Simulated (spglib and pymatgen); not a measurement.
```yaml
crystal:
  lattice:
    - [1.91716, 1.10687, 3.06856]
    - [-1.91716, 1.10687, 3.06856]
    - [0.00000, -2.21375, 3.06856]
  atoms:
    - { symbol: Cu, position: [0.98729, 0.98729, 0.98729] }
    - { symbol: Cl, position: [0.24570, 0.24570, 0.24570] }
```

Question: Compute the reciprocal basis b1, b2, b3 (a_i·b_j = 2π δ_ij).

Answer: rows in 1/Å:
```
 1.6387   0.9461   0.6825
-1.6387   0.9461   0.6825
 0.0000  -1.8922   0.6825
```

Zone volume 6.349 Å⁻³.

Question: Reduce the Γ-centred 7×7×7 Monkhorst–Pack mesh by symmetry and time reversal: how many points are left?

Answer: 44 of 343.

Structure: Materials Project mp-1225654, relaxed with DFT. (spglib and pymatgen; tolerance 0.01 Å.)
